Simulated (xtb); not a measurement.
C₇H₁₅Te, charge +1, singlet, geometry from GFN2-xTB (a state made from the parent by changing its charge); GFN2-xTB with ALPB(benzene) (xtb).

xtb was given this input:
```
$ xtb mol.xyz --gfn 2 --chrg 1 --alpb benzene --json

# file mol.xyz
23

C      1.61775775     2.04763322    -0.00130895
C      1.76509846     0.59144349     0.13791622
C      3.13143547     0.07015454     0.31152454
Te     0.26328556    -0.77052176     0.07633651
C     -1.69718349     0.35094050    -0.18245205
C     -1.63320134     1.22684012    -1.41776320
C     -2.68121522    -0.79447600    -0.36754900
C     -1.99422934     1.13310199     1.08174803
H      0.67737352     2.41867883     0.39960791
H      1.63951672     2.30553970    -1.06512202
H      2.44980555     2.57348427     0.46520998
H      3.79642204     0.48974127    -0.44721595
H      3.53078659     0.40921877     1.27220879
H      3.18104701    -1.01799004     0.28037633
H     -1.33898655     0.65510504    -2.29657466
H     -0.95489552     2.06702374    -1.29500668
H     -2.62698673     1.63184551    -1.60593413
H     -2.68701596    -1.46035209     0.49632319
H     -3.68616737    -0.39040142    -0.48094845
H     -2.45266194    -1.37563467    -1.26138106
H     -2.97675157     1.59352183     0.98409765
H     -2.01787836     0.48292223     1.95468922
H     -1.27523044     1.93060152     1.25747789
```

What the program printed (banner, timings and long lists left out):

```
   ID    Z sym.   atoms
    1    6 C      1-3, 5-8
    2   52 Te     4
    3    1 H      9-23

           -------------------------------------------------
          |                Calculation Setup                |
           -------------------------------------------------

           -------------------------------------------------
          |                 G F N 2 - x T B                 |
           -------------------------------------------------

      * Solvation model:               ALPB
        Solvent                        benzene
        Parameter file                 internal GFN2-xTB/ALPB
        Dielectric constant                7.0000E+00
        Reference state                gsolv [1 M gas/solution]
        Free energy shift                  4.6744E-03 Eh       2.9333E+00 kcal/mol
        Temperature                        2.9815E+02 K
        Density                            8.6700E-01 kg/L
        Solvent mass                       7.8110E+01 g/mol
        Interaction kernel             P16
        Born radius scaling (c1)           1.6914E+00
        Born radii integrator          GBOBC
        Born offset                        0.0000E+00 a0       0.0000E+00 AA
        H-bond correction              false
        Ion screening                  false
        Surface tension                    1.0000E-05 Eh       1.5569E+01 dyn/cm
        Grid points                               230 per atom

          ...................................................
          :                      SETUP                      :
          :.................................................:
          :  # basis functions                  53          :
          :  # atomic orbitals                  52          :
          :  # shells                           32          :
          :  # electrons                        48          :
          :  max. iterations                   250          :
          :  Hamiltonian                  GFN2-xTB          :
          :  restarted?                      false          :
          :  GBSA solvation                   true          :
          :  PC potential                    false          :
          :  electronic temp.          300.0000000     K    :
          :  accuracy                    1.0000000          :
          :  -> integral cutoff          0.2500000E+02      :
          :  -> integral neglect         0.1000000E-07      :
[...]
         :: total energy             -25.332717317970 Eh    ::
[...]
                            10 H    0.891
     2   6 C    3.929 --     4 Te   1.583     1 C    1.111     3 C    1.110
     3   6 C    3.981 --     2 C    1.110    14 H    0.959    12 H    0.918
                            13 H    0.904
     4  52 Te   2.943 --     2 C    1.583     5 C    0.868
     5   6 C    3.949 --     8 C    1.014     6 C    1.014     7 C    1.009
                             4 Te   0.868
     6   6 C    3.987 --     5 C    1.014    15 H    0.973    16 H    0.973
                            17 H    0.962
     7   6 C    3.990 --     5 C    1.009    20 H    0.971    18 H    0.970
                            19 H    0.966
     8   6 C    3.989 --     5 C    1.014    22 H    0.975    23 H    0.970
                            21 H    0.962
     9   1 H    0.988 --     1 C    0.942
    10   1 H    0.980 --     1 C    0.891
    11   1 H    0.987 --     1 C    0.952
    12   1 H    0.981 --     3 C    0.918
    13   1 H    0.980 --     3 C    0.904
    14   1 H    0.990 --     3 C    0.959
    15   1 H    0.996 --     6 C    0.973
    16   1 H    0.995 --     6 C    0.973
    17   1 H    0.993 --     6 C    0.962
    18   1 H    0.996 --     7 C    0.970
    19   1 H    0.990 --     7 C    0.966
    20   1 H    0.996 --     7 C    0.971
    21   1 H    0.993 --     8 C    0.962
    22   1 H    0.996 --     8 C    0.975
    23   1 H    0.996 --     8 C    0.970
 ---------------------------------------------------------------------------

Topologies differ in total number of bonds
Writing topology from bond orders to xtbtopo.mol

molecular dipole:
                 x           y           z       tot (Debye)
 q only:        1.286       1.402      -0.036
   full:        1.080       1.090      -0.031       3.901
molecular quadrupole (traceless):
                xx          xy          yy          xz          yz          zz
 q only:       15.601       4.252      -4.017       2.288      -0.734     -11.584
  q+dip:       15.388       4.782      -3.706       2.208      -0.796     -11.682
   full:       15.016       4.840      -3.892       2.113      -0.737     -11.124

           -------------------------------------------------
          | TOTAL ENERGY              -25.332717317970 Eh   |
          | GRADIENT NORM               0.003862483122 Eh/α |
          | HOMO-LUMO GAP               2.362331806653 eV   |
           -------------------------------------------------

normal termination of xtb
```
